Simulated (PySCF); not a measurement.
C2H2, SMILES [C]=C (connectivity only; charge and spin as stated), neutral, multiplicity 1. The structure is a stationary point at PBE0-D3(BJ)/def2-TZVPD. The isomer is the one that the SMILES or the coordinates give; other isomers of the formula were not compared.

TDA-LC-ωPBE/def2-TZVPD (PySCF) puts the lowest singlet excitations at 3.49, 4.05, 7.35, 8.12, 8.53, 9.15 eV.

What are the lowest excitation roots from ADC(2)/aug-cc-pVDZ (PySCF 2.14.0)? (Estimate from the structure and the level; the computed values follow.)

3.68, 4.03, 7.36, 8.01, 8.01, 8.21 eV. S1 differs by 0.18 eV (second minus first; roots are paired by order, and the bases may differ).
